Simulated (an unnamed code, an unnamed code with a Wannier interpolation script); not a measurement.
# Settings in Wannier-interpolated G0W0: TeMoO (2H monolayer (Janus))

Wanted: errors and cost of interpolated bands of TeMoO (2H monolayer (Janus)) under coarser or faulty settings.

Main program and level: unnamed code; maximally localised Wannier functions, PBEsol, plane waves, PAW.

## Step 1: Starting point

The cell holds 3 atoms: 1 Mo, 1 O and 1 Te. Its edges and angles: a = 3.150 Å, b = 3.150 Å, c = 29.200 Å, α = 90.0°, β = 90.0°, γ = 120.0°. Vacuum lies along c.

The structure was relaxed with PBEsol. The structure was generated from a model, not taken from a measurement. The runs that relaxed it are not among those shown. Spin-orbit coupling is left out unless a step names it. The default PAW set here is soft_2. Its files were made with PBE. The Coulomb interaction is cut off across the vacuum.

## Step 2: Wannier model on 24×24×1

Localised functions give a small Hamiltonian that interpolates between mesh points at no cost.

Input file input.yaml:

```yaml
crystal:
  lattice:
    - [3.1503785292, 0.0, 0.0]
    - [-1.5751892646, 2.7283078378, 0.0]
    - [0.0, 0.0, 29.2]
  atoms:
    - { symbol: Mo, position: [0.3333333333, 0.6666666667, 0.5158333136] }
    - { symbol: O, position: [0.6666666667, 0.3333333333, 0.5513428105] }
    - { symbol: Te, position: [0.6666666667, 0.3333333333, 0.4486571895] }
  periodic: [true, true, false]
kpoints:
  mp_grid: { grid: [12, 12, 1] }
hamiltonian:
  xc: pbesol
scf:
  occupations: { method: fixed }
  n_extra_bands: 123
output:
  wannier:
    kmesh: [24, 24, 1]
    projections:
      - { species: Mo, l: d, shell: 4 }
      - { species: O, l: p, shell: 2 }
      - { species: Te, l: p, shell: 5 }
    minimise: true
    write_hr: true
    seedname: w
    conv_tol: 1.0e-07
    max_iter: 4000
    disentanglement:
      window: [-12.58, 0.88]
      frozen_window: [-12.58, -2.12]
      conv_tol: 1.0e-08
```

Command:

```sh
$ dft run input.yaml --threads 8 --pin off --max-ram 18432MiB --backend cpu --events-out ev --progress --plain --runs-dir out
```

Numbers of over 12 decimals in the logs are rounded to 6 here.

What it wrote:

```text
scf.n_extra_bands = 123 over 18 filled bands (N_el = 36.0): the run solves 141 bands
Engine: dft, aarch64-unknown-linux-gnu
Pseudopotentials: kind: paw
Pseudopotential: Mo, paw, valence charge 14, recommended cutoff 420 eV (normal), Mo.paw
Pseudopotential: O, paw, valence charge 6, recommended cutoff 420 eV (normal), O.paw
Pseudopotential: Te, paw, valence charge 16, recommended cutoff 420 eV (normal), Te.paw
Functional definition: PBEsol
  exchange = pbesol_x
  correlation = pbesol_c
Crystal: 3 atoms, lattice volume = 250.980 Å³
Basis set: ecut = 420 eV, 4837 PW (Γ)
Bands: 141, of which v1, the nominal top of the filled ones, is band 18 counted from 1 (17 counted from 0)
Symmetry: 6 space group operations
Space group: P3m1 (ITA 156), of the structure as read, at distance tolerance 6.3e-5 Å
k-points: 19 of 144 (time reversal used)
Non-local potential: Mo, projectors of the file, l = 0: 3, l = 1: 2, l = 2: 2, l = 3: 1
Non-local potential: O, projectors of the file, l = 0: 2, l = 1: 2, l = 2: 1
Non-local potential: Te, projectors of the file, l = 0: 2, l = 1: 2, l = 2: 2, l = 3: 2
PAW form: soft (Blöchl's): semilocal exchange-correlation on the pseudo side does not see the compensation charge
PAW frozen core: Mo, regenerated for the run's functional, and the local potential with it (the file was generated under x = pbe(κ = 0.804, μ = 0.219515), c = pbe(β = 0.066725))
PAW frozen core: O, regenerated for the run's functional, and the local potential with it (the file was generated under x = pbe(κ = 0.804, μ = 0.219515), c = pbe(β = 0.066725))
PAW frozen core: Te, regenerated for the run's functional, and the local potential with it (the file was generated under x = pbe(κ = 0.804, μ = 0.219515), c = pbe(β = 0.066725))
PAW one-centre angular grid: Mo, 590 points (default); XC on 64 Gauss nodes
PAW one-centre angular grid: O, 110 points (default); XC on 64 Gauss nodes
PAW one-centre angular grid: Te, 590 points (default); XC on 64 Gauss nodes
Initial density: superposition of atomic densities (neutral atoms: chi_scale 0, normalization atom), corrected by the library's trained network
Initial wavefunctions: pseudopotential atomic-orbital guess
Functional: x = pbesol(κ = 0.804, μ = 0.123457), c = pbesol(β = 0.046)
SCF iter   1: F=—  HF=-12359.623812 eV  |F-HF|=—  |Δ(HF+E_count)|=         —  Δρ=6.43e-3  dr2=1.09e-1  ethr=1.77e-3  ⟨swp⟩=5.5  Hψ=9640  notcnv=0  defer=2299
preconditioner: auto → Resta (q_TF=auto, 1.974 Å⁻¹)  ε∞=1.1  [insulator: Δε(μ)=0.282 eV  Ē_g=31.375 eV  n_scr=18 (ndim 8)  ℏωp=9.9 eV  f_vac=0.775  ε∞_Penn≈1.1  vacuum switching on, ρ_ref=7.1e-2 e/Å³]
SCF iter   2: F=—  HF=-12359.651215 eV  |F-HF|=—  |Δ(HF+E_count)|=   2.74e-2  Δρ=5.85e-3  dr2=6.40e-1  ethr=3.03e-4  ⟨swp⟩=3.7  Hψ=3404  notcnv=0  defer=2299  recentre
SCF iter   3: F=—  HF=-12359.618216 eV  |F-HF|=—  |Δ(HF+E_count)|=   3.30e-2  Δρ=5.27e-3  dr2=2.17e-1  ethr=3.03e-4  ⟨swp⟩=3.3  Hψ=769  notcnv=0  defer=2299
SCF iter   4: F=—  HF=-12359.600568 eV  |F-HF|=—  |Δ(HF+E_count)|=   1.76e-2  Δρ=1.69e-3  dr2=4.62e-3  ethr=3.03e-4  ⟨swp⟩=2.0  Hψ=3141  notcnv=0  defer=2299
SCF iter   5: F=—  HF=-12359.600668 eV  |F-HF|=—  |Δ(HF+E_count)|=   9.98e-5  Δρ=8.55e-4  dr2=7.52e-4  ethr=1.28e-5  ⟨swp⟩=3.5  Hψ=903  notcnv=0  defer=2299
SCF iter   6: F=—  HF=-12359.600847 eV  |F-HF|=—  |Δ(HF+E_count)|=   1.79e-4  Δρ=3.33e-4  dr2=1.00e-4  ethr=2.09e-6  ⟨swp⟩=3.4  Hψ=951  notcnv=0  defer=2299
SCF iter   7: F=—  HF=-12359.600910 eV  |F-HF|=—  |Δ(HF+E_count)|=   6.27e-5  Δρ=6.44e-5  dr2=9.20e-6  ethr=2.78e-7  ⟨swp⟩=3.5  Hψ=914  notcnv=0  defer=2296
SCF iter   8: F=—  HF=-12359.600800 eV  |F-HF|=—  |Δ(HF+E_count)|=   1.10e-4  Δρ=1.69e-5  dr2=3.79e-7  ethr=2.55e-8  ⟨swp⟩=2.0  Hψ=2694  notcnv=0  defer=2293
SCF iter   9: F=-12359.600800 eV  HF=-12359.600800 eV  |F-HF|=2.58e-10  |Δ(HF+E_count)|=   2.30e-7  Δρ=4.11e-6  dr2=2.49e-8  ethr=2.78e-10  ⟨swp⟩=31.9  Hψ=49723  notcnv=0
SCF 1 converged in 9 iterations: F = -12359.600800 eV  dr2 = 2.49e-8
[...]
NSCF: frozen V_eff on 63 k-points
the Wannier pass solved 63 of the 576 points of its mesh, and has the states at the others by symmetry: states obtained by the crystal's operations at points that were solved too leave a residual of 5.21e-13 eV (read by the count's bands and the next), within 5.56e-6 eV
SCF converged after 9 iterations
Free energy (F): -12359.600800 eV
Harris-Foulkes:  -12359.600800 eV  (|F-HF|=2.58e-10)
Internal energy: -12359.600800 eV  (E = F + TS)
E sigma→0 (E₀):  -12359.600800 eV
Fermi energy:    -4.669771 eV
--- Per-component energies (eV) ---
  E_band       = -1006.652445
  E_kinetic    = 797.134447
  E_local      = -81669.210691  (includes V_loc(G=0)·N_el)
  E_nonlocal   = -115.075707
  E_hartree    = 40483.698579
  E_xc         = -379.135949
  E_vxc        = -426.742798  (∫ρ·V_xc dr)
  E_paw        = -7880.273079  (= ΣΔE_a)
  E_vpaw       = -560.160851  (= ΣTr[D̂ρ^β])
  E_aug_tail   = 0.002261  (compensation charges beyond the density's cutoff)
  E_ewald      = 36402.639936
  E_core_change = 0.619402  (= ΣΔE_core)
  E_smearing   = -0.000000  (= −TS)
  E_closure    = 0.000000  (closes the sum)
  Σ components = -12359.600800   (vs F -12359.600800, Δ=0.00e0)
--- Band table (eV; the first three rows and the last of 19) ---
  k-point 0: bands = [... 14 lower, -9.1583, -6.0697, -6.0697, -4.6698, -2.8080 (-2.8079°), -2.8080 (-2.8079°), -2.1093 (-2.1099°), -0.9435, ... 119 higher]
  k-point 1: bands = [... 14 lower, -9.0233, -6.3017, -6.1473, -4.7654, -2.8592 (-2.8592°), -2.7325 (-2.7325°), -1.9964 (-1.9969°), -1.5631 (-1.5635°), ... 119 higher]
  k-point 2: bands = [... 14 lower, -8.7343, -7.0292, -6.2957, -5.1258, -3.2010, -2.6653 (-2.6653°), -2.5181 (-2.5181°), -1.5453 (-1.5459°), ... 119 higher]
  k-point 18: bands = [... 14 lower, -9.5381, -9.1115, -7.5339, -6.1669, -4.4207, -3.4246, -2.0795, -1.6226, ... 119 higher]
  ° read free of the cell's end (the report's vacuum.weakly_bound_levels)
Wannier search: line search 1 of at most 4000: gauge-dependent spread (as the search counts it) 1.4117222 Å², largest recent change 5.2e-1 Å² and fall left 1.5e-4 Å² against conv_tol 1.0e-7 Å², 0 stops escaped
```

Elapsed: 2.4 min, on 8 threads of Arm Neoverse N1, shared host; peak memory 7.2 GiB; 18 min of CPU time.

Numbers from this step:

```
gauge-invariant spread     : 19.31 Å²
diagonal spread            : 0.06067 Å²
off-diagonal spread        : 1.314 Å²
total spread               : 20.69 Å²
least projectability       : 0.4826
localisation steps         : 59
disentanglement steps      : 78
r.m.s. interpolation error : 3.56e-4 eV
r.m.s. error near the gap  : 4.88e-4 eV
```

Near the gap the model misses directly solved bands by 0.5 meV r.m.s. and by 3 meV at most in the window tested. This tests the starting bands, not the corrections carried with them.

## Step 3: Wannier model on 12×12×1

input.yaml: that of step 2 with these lines changed.

```diff
@@ -19,3 +19,3 @@
   wannier:
-    kmesh: [24, 24, 1]
+    kmesh: [12, 12, 1]
     projections:
```

What it wrote:

```text
[...]
Crystal: 3 atoms, lattice volume = 250.980 Å³
Basis set: ecut = 420 eV, 4837 PW (Γ)
Bands: 141, of which v1, the nominal top of the filled ones, is band 18 counted from 1 (17 counted from 0)
Symmetry: 6 space group operations
[...]
k-points: 19 of 144 (time reversal used)
[...]
SCF iter   1: F=—  HF=-12359.623812 eV  |F-HF|=—  |Δ(HF+E_count)|=         —  Δρ=6.43e-3  dr2=1.09e-1  ethr=1.77e-3  ⟨swp⟩=5.5  Hψ=9640  notcnv=0  defer=2299
[...]
SCF iter   9: F=-12359.600800 eV  HF=-12359.600800 eV  |F-HF|=2.58e-10  |Δ(HF+E_count)|=   2.30e-7  Δρ=4.11e-6  dr2=2.49e-8  ethr=2.78e-10  ⟨swp⟩=31.9  Hψ=49723  notcnv=0
SCF 1 converged in 9 iterations: F = -12359.600800 eV  dr2 = 2.49e-8
[...]
NSCF: frozen V_eff on 21 k-points
[...]
SCF converged after 9 iterations
Free energy (F): -12359.600800 eV
[...]
Internal energy: -12359.600800 eV  (E = F + TS)
E sigma→0 (E₀):  -12359.600800 eV
Fermi energy:    -4.669771 eV
[...]
--- Band table (eV; the first three rows and the last of 19) ---
  k-point 0: bands = [... 14 lower, -9.1583, -6.0697, -6.0697, -4.6698, -2.8080 (-2.8079°), -2.8080 (-2.8079°), -2.1093 (-2.1099°), -0.9435, ... 119 higher]
  k-point 1: bands = [... 14 lower, -9.0233, -6.3017, -6.1473, -4.7654, -2.8592 (-2.8592°), -2.7325 (-2.7325°), -1.9964 (-1.9969°), -1.5631 (-1.5635°), ... 119 higher]
  k-point 2: bands = [... 14 lower, -8.7343, -7.0292, -6.2957, -5.1258, -3.2010, -2.6653 (-2.6653°), -2.5181 (-2.5181°), -1.5453 (-1.5459°), ... 119 higher]
  k-point 18: bands = [... 14 lower, -9.5381, -9.1115, -7.5339, -6.1669, -4.4207, -3.4246, -2.0795, -1.6226, ... 119 higher]
  ° read free of the cell's end (the report's vacuum.weakly_bound_levels)
[...]
```

Wall time 60 s (8 threads); peak memory 2.1 GiB.

Numbers from this step:

```
gauge-invariant spread     : 18.63 Å²
diagonal spread            : 0.07067 Å²
off-diagonal spread        : 1.335 Å²
total spread               : 20.03 Å²
least projectability       : 0.4828
localisation steps         : 51
disentanglement steps      : 34
r.m.s. interpolation error : 0.001748 eV
r.m.s. error near the gap  : 0.002145 eV
```

Near the gap the model misses directly solved bands by 2.1 meV r.m.s. and by 11 meV at most in the window tested. This tests the starting bands, not the corrections carried with them.

Frozen up to 2.55 eV; above it the model need not follow the bands. The electronic bands at the labelled points (eV, zero at the valence-band top; v1 is the highest filled band, c1 the lowest empty one):

| point | v4 | v3 | v2 | v1 | c1 | c2 | c3 | c4 |
| --- | --- | --- | --- | --- | --- | --- | --- | --- |
| Γ | -4.49 | -1.40 | -1.40 | 0.00 | 1.86 | 1.86 | 3.87 | 3.87 |
| halfway | -3.91 | -3.43 | -1.70 | -0.98 | 0.74 | 1.82 | 2.25 | 3.24 |
| M | -4.78 | -3.16 | -1.52 | -1.15 | 0.37 | 1.44 | 2.27 | 3.28 |
| halfway | -4.65 | -3.46 | -3.00 | -1.04 | 0.30 | 1.38 | 2.47 | 2.59 |
| K | -4.87 | -4.44 | -2.86 | -1.50 | 0.25 | 1.25 | 2.59 | 3.05 |
| halfway | -3.80 | -3.42 | -2.60 | -0.94 | 0.64 | 1.46 | 2.16 | 2.82 |
| Γ | -4.49 | -1.40 | -1.40 | 0.00 | 1.86 | 1.86 | 3.87 | 3.87 |

The same for Kohn-Sham, solved directly:

| point | v4 | v3 | v2 | v1 | c1 | c2 | c3 | c4 |
| --- | --- | --- | --- | --- | --- | --- | --- | --- |
| Γ | -4.49 | -1.40 | -1.40 | 0.00 | 1.86 | 1.86 | 2.56 | 3.73 |
| M | -4.78 | -3.16 | -1.52 | -1.15 | 0.37 | 1.44 | 2.27 | 3.28 |
| K | -4.87 | -4.44 | -2.86 | -1.50 | 0.25 | 1.25 | 2.59 | 3.05 |
| Γ | -4.49 | -1.40 | -1.40 | 0.00 | 1.86 | 1.86 | 2.56 | 3.73 |

## Step 4: A faulty Wannier input

input.yaml: that of step 3 with these lines changed.

```diff
@@ -31,3 +31,3 @@
       window: [-12.58, 0.88]
-      frozen_window: [-12.58, -2.12]
+      frozen_window: [-12.58, 0.38]
       conv_tol: 1.0e-08
```

What it wrote:

```text
scf.n_extra_bands = 123 over 18 filled bands (N_el = 36.0): the run solves 141 bands
Engine: dft, aarch64-unknown-linux-gnu
Pseudopotentials: kind: paw
Pseudopotential: Mo, paw, valence charge 14, recommended cutoff 420 eV (normal), Mo.paw
Pseudopotential: O, paw, valence charge 6, recommended cutoff 420 eV (normal), O.paw
Pseudopotential: Te, paw, valence charge 16, recommended cutoff 420 eV (normal), Te.paw
Functional definition: PBEsol
  exchange = pbesol_x
  correlation = pbesol_c
Crystal: 3 atoms, lattice volume = 250.980 Å³
Basis set: ecut = 420 eV, 4837 PW (Γ)
Bands: 141, of which v1, the nominal top of the filled ones, is band 18 counted from 1 (17 counted from 0)
Symmetry: 6 space group operations
Space group: P3m1 (ITA 156), of the structure as read, at distance tolerance 6.3e-5 Å
k-points: 19 of 144 (time reversal used)
Non-local potential: Mo, projectors of the file, l = 0: 3, l = 1: 2, l = 2: 2, l = 3: 1
Non-local potential: O, projectors of the file, l = 0: 2, l = 1: 2, l = 2: 1
Non-local potential: Te, projectors of the file, l = 0: 2, l = 1: 2, l = 2: 2, l = 3: 2
PAW form: soft (Blöchl's): semilocal exchange-correlation on the pseudo side does not see the compensation charge
PAW frozen core: Mo, regenerated for the run's functional, and the local potential with it (the file was generated under x = pbe(κ = 0.804, μ = 0.219515), c = pbe(β = 0.066725))
PAW frozen core: O, regenerated for the run's functional, and the local potential with it (the file was generated under x = pbe(κ = 0.804, μ = 0.219515), c = pbe(β = 0.066725))
[...]
SCF converged after 9 iterations
Free energy (F): -12359.600800 eV
Harris-Foulkes:  -12359.600800 eV  (|F-HF|=2.58e-10)
Internal energy: -12359.600800 eV  (E = F + TS)
E sigma→0 (E₀):  -12359.600800 eV
Fermi energy:    -4.669771 eV
--- Per-component energies (eV) ---
  E_band       = -1006.652445
  E_kinetic    = 797.134447
  E_local      = -81669.210691  (includes V_loc(G=0)·N_el)
  E_nonlocal   = -115.075707
  E_hartree    = 40483.698579
  E_xc         = -379.135949
  E_vxc        = -426.742798  (∫ρ·V_xc dr)
  E_paw        = -7880.273079  (= ΣΔE_a)
  E_vpaw       = -560.160851  (= ΣTr[D̂ρ^β])
  E_aug_tail   = 0.002261  (compensation charges beyond the density's cutoff)
  E_ewald      = 36402.639936
  E_core_change = 0.619402  (= ΣΔE_core)
  E_smearing   = -0.000000  (= −TS)
  E_closure    = 0.000000  (closes the sum)
  Σ components = -12359.600800   (vs F -12359.600800, Δ=0.00e0)
--- Band table (eV; the first three rows and the last of 19) ---
  k-point 0: bands = [... 14 lower, -9.1583, -6.0697, -6.0697, -4.6698, -2.8080 (-2.8079°), -2.8080 (-2.8079°), -2.1093 (-2.1099°), -0.9435, ... 119 higher]
  k-point 1: bands = [... 14 lower, -9.0233, -6.3017, -6.1473, -4.7654, -2.8592 (-2.8592°), -2.7325 (-2.7325°), -1.9964 (-1.9969°), -1.5631 (-1.5635°), ... 119 higher]
  k-point 2: bands = [... 14 lower, -8.7343, -7.0292, -6.2957, -5.1258, -3.2010, -2.6653 (-2.6653°), -2.5181 (-2.5181°), -1.5453 (-1.5459°), ... 119 higher]
  k-point 18: bands = [... 14 lower, -9.5381, -9.1115, -7.5339, -6.1669, -4.4207, -3.4246, -2.0795, -1.6226, ... 119 higher]
  ° read free of the cell's end (the report's vacuum.weakly_bound_levels)
WARN: one of the run's output files is refused, and neither it nor the files that depend on it are written in full: <dir> frozen window holds 14 > num_wann = 11 bands at ik = 0 (ik counts from 0, the k-points of the .win, .mmn and .eig files from 1)
Error: <dir> frozen window holds 14 > num_wann = 11 bands at ik = 0 (ik counts from 0, the k-points of the .win, .mmn and .eig files from 1)
```

Elapsed: 58 s, on 8 threads; peak memory 2.1 GiB.

The run ended with an error after its SCF cycle had converged; no result of it is taken.

The program's message: “Error: <dir> frozen window holds 14 > num_wann = 11 bands at ik = 0 (ik counts from 0, the k-points of the .win, .mmn and .eig files from 1)”

The fault put into this input: a frozen window with more states than functions.

(Continued in part 2 of 2.)

[Paths, hosts, dates, memory and timing lines, banners, echoed tables and standing remarks are left out of the program output.]

[Logs are printed without paths, hosts, clocks, repeated set-up lines and the standing remarks that a program may print on its own settings, such as how far it seeks lower states.]

[Runs of the session that timed out or met a known fault of the program may be left out.]

[Hosts, paths, dates, database ids (printed as entryN), source tags and the programs' standing remarks are cut or masked in the printed files.]
